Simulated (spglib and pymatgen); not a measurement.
Space group P-3m1 (No. 164); a = b = 3.5406 Å, c = 16.4380 Å, α = β = 90.00°, γ = 120.00°

```tsv
atom	site	symmetry	x	y	z
Co	1a	-3m.	0.0000	0.0000	0.0000
Cl	2d	3m.	0.3333	0.6667	0.0804
```

All Cl atoms are moved by 0.15 Å along [110], the rest is kept.

Question: Which space group has the crystal after this change?

Answer: Monoclinic, point group 2 (order 2, from 12), Pearson symbol mS6. Sites in one of the equivalent settings:

Space group C2 (No. 5); a = 6.1325 Å, b = 3.5406 Å, c = 16.4380 Å, α = 90.00°, β = 90.00°, γ = 90.00°

```
atom  site  symmetry       x       y       z
----  ----  --------  ------  ------  ------
Co      2a         2  0.0000  0.0000  0.0000
Cl      4c         1  0.3333  0.0424  0.0804
```

Coordinates from mp-1120788 of the Materials Project (computed, not measured). Worked out with spglib and pymatgen to 0.01 Å.
